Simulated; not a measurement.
A run for the program: U-CCSD(T)/cc-pVTZ on C2H2 (SMILES [C]=C), 2S+1 = 3, a spin state set in the input, which need not be the lowest.

Input for the program:
```yaml
crystal:
  periodic: [false, false, false]
  atoms:
    - {symbol: C, position_ang: [0.82885658, -0.00938001, 0.00008064]}
    - {symbol: C, position_ang: [-0.48007233, 0.00543289, -0.00004670]}
    - {symbol: H, position_ang: [-1.03579436, 0.94481994, -0.00062860]}
    - {symbol: H, position_ang: [-1.05691115, -0.92113719, 0.00042501]}
basis:
  gaussian:
    orbitals: cc-pVTZ
magnetization: {spin_polarized: true, initial_magnetization: 2}
correlation: {method: ccsd_t, electrons: outside_noble_gas}
scf: {omitted_lower_state_checks: [cluster_reference]}
```

The log:

```
WARN dft: RAYON_NUM_THREADS=1 ignored (pool sized by the plan → 1); use --threads N
Functional definition: HF
these checks for a lower state are left out or cut short: cluster_reference
integrals: 0.12 GiB planned
501 factors; integrals over basis functions are off by at most 9.4e-4 eV
mean field: 0.14 GiB planned
mean field evaluation 1: about -2086.2772 eV, gradient 1.5e1 eV
mean field evaluation 2: about -2086.2807 eV, gradient 1.5e1 eV
mean field evaluation 4: about -2088.2041 eV, gradient 3.6e0 eV
mean field evaluation 8: about -2088.6881 eV, gradient 8.4e-1 eV
mean field evaluation 16: about -2088.7414 eV, gradient 8.5e-7 eV
mean field evaluation 32: about -2087.8152 eV, gradient 7.5e-7 eV
mean field evaluation 64: about -2087.8158 eV, gradient 1.5e-2 eV
mean field -2088.74143651 eV, -76.7598319920 hartree, gradient 8.5e-7 eV, S^2 2.334274; 6 other end points of the search recorded, 0 dependent functions left out
2 core orbitals not correlated
reference -2088.74143651 eV, -76.7598319920 hartree; 6, 4 occupied and 80, 82 virtual orbitals, 501 factors
second order -6.41963411 eV of doubles, -0.00000000 eV of singles
coupled cluster: 0.34 GiB planned
cycle   1  -6.86273626 eV  change   -4.4e-1 eV  update   7.9e-2
cycle   2  -7.18404866 eV  change   -3.2e-1 eV  update   4.4e-2
cycle   3  -7.34157159 eV  change   -1.6e-1 eV  update   3.1e-2
cycle   4  -7.38053188 eV  change   -3.9e-2 eV  update   1.5e-2
cycle   5  -7.38698097 eV  change   -6.4e-3 eV  update   5.1e-3
cycle   6  -7.39185550 eV  change   -4.9e-3 eV  update   2.8e-3
cycle   7  -7.39347345 eV  change   -1.6e-3 eV  update   1.4e-3
cycle   8  -7.39400983 eV  change   -5.4e-4 eV  update   5.8e-4
cycle   9  -7.39454808 eV  change   -5.4e-4 eV  update   2.1e-4
cycle  10  -7.39456815 eV  change   -2.0e-5 eV  update   6.2e-5
cycle  11  -7.39457809 eV  change   -9.9e-6 eV  update   2.5e-5
cycle  12  -7.39456346 eV  change    1.5e-5 eV  update   1.0e-5
cycle  13  -7.39455871 eV  change    4.7e-6 eV  update   3.7e-6
coupled cluster: 0.34 GiB planned
perturbative correction -0.33226634 eV, -0.0122105629 hartree
Total energy: -2096.46826157 eV, -77.0437875754 hartree
Checks for a lower state left out: cluster_reference
```

Self-consistency was reached. Its determinant has ⟨S²⟩ = 2.33, a mixture of spin states.

Cost: very roughly 6 core-seconds.
